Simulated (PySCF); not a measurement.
Gas-phase reaction: 2 GeCl₃ + 3 H₂ → 2 GeH₃Cl + 2 Cl₂

Computed with PySCF and rigid-rotor harmonic-oscillator thermochemistry at 1 bar. † marks an energy on the PBE0/def2-TZVP geometry and frequencies; other levels use their own. 6-31G* has spherical d functions here. Open shells (unrestricted): GeCl₃ (multiplicity 2); the rest are closed-shell singlets. Ge: all electrons, no relativistic terms. GeCl₃: computed as isolated molecules; such fragments, hydroxides, amides, oligomers or adducts are transient or little studied in the gas.

```tsv
level	ΔH°(298 K), kJ
BLYP/def2-TZVP†	…
HF/6-31G*	…
HF/def2-TZVP†	398
M06-2X/def2-TZVP†	422
LDA/def2-TZVP†	…
ωB97M-V/def2-TZVP†	361
```

**Question.** Complete the blanks.

**Answer.** 
- BLYP/def2-TZVP†, ΔH°(298 K), kJ: 380
- HF/6-31G*, ΔH°(298 K), kJ: 397
- LDA/def2-TZVP†, ΔH°(298 K), kJ: 323
